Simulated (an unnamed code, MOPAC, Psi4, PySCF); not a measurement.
Molecule: AlF, net charge 0, singlet state. SMILES: [F][Al]
Geometry from a B3LYP-D3(BJ)/def2-TZVP (unnamed code) optimisation:
```xyz
2

Al     0.0000     0.0000    -0.6838
F      0.0000     0.0000     0.9878
```

Quantity: vertical ionisation energy to the doublet, in eV. Terms: six Cartesian d functions in 6-31G* and its kin unless marked 5d; open shells spin-unrestricted; no spin-orbit coupling; each state is the SCF solution reached for its charge and spin; 6-311+G** with 5d, 6d on Na to Ar in the unnamed code; frozen cores in correlated levels; non-relativistic. Basis-set limits of correlation are two-point, X^-3; Hartree-Fock from the larger set. First-principles rows: single points at B3LYP-D3(BJ) geometries (unnamed code). Semi-empirical rows: differences of heats of formation at the shared geometry for vertical values.

Coupled cluster (unnamed code) is a level with limits of its own, used here on species with T1 under 0.025 (0.045 for open shells) and stable references: CCSD(T)/CBS(aug-cc-pV(T+d)Z,aug-cc-pV(Q+d)Z).

Value to compare with, CCSD(T)/CBS(aug-cc-pV(T+d)Z,aug-cc-pV(Q+d)Z) (unnamed code): 9.71 eV.

| level | program | vertical ionisation energy to the doublet (eV) | difference |
|---|---|---|---|
| AM1 | MOPAC | 9.03 | -0.68 |
| PM3 | MOPAC | 9.18 | -0.53 |
| PM6 | MOPAC | 9.80 | 0.09 |
| HF/6-311+G** | unnamed code | 8.75 | -0.96 |
| PBE/6-311+G** | unnamed code | 9.68 | -0.03 |
| B3LYP/STO-3G | unnamed code | 5.50 | -4.21 |
| B3LYP/3-21G | unnamed code | 9.59 | -0.12 |
| B3LYP/6-31G* | unnamed code | 9.68 | -0.03 |
| B3LYP/6-311+G** | unnamed code | 9.85 | 0.14 |
| M06-2X/6-31G* (5d) | PySCF | 9.61 | -0.10 |
| wB97X-D/6-31G* | Psi4 | 9.59 | -0.12 |
| MP2/6-31G* | unnamed code | 9.16 | -0.55 |
| MP2/6-311+G** | unnamed code | 9.35 | -0.36 |
| PBE0/def2-TZVPD | unnamed code | 9.64 | -0.07 |
| M06-2X/def2-TZVPD | PySCF | 9.74 | 0.03 |
| wB97M-V/def2-TZVPD | unnamed code | 9.80 | 0.09 |

Among the 13 habitual levels, B3LYP/STO-3G lies farthest from CCSD(T)/CBS(aug-cc-pV(T+d)Z,aug-cc-pV(Q+d)Z) (unnamed code) (-4.21 eV); 2 of 13 lie above it, and their mean absolute difference is 0.61 eV, the median 0.14. One case shows no general order.

The levels are drawn from those run, B3LYP/6-31G* more often than the rest, none by its result; runs whose electronic state is in doubt are left out.
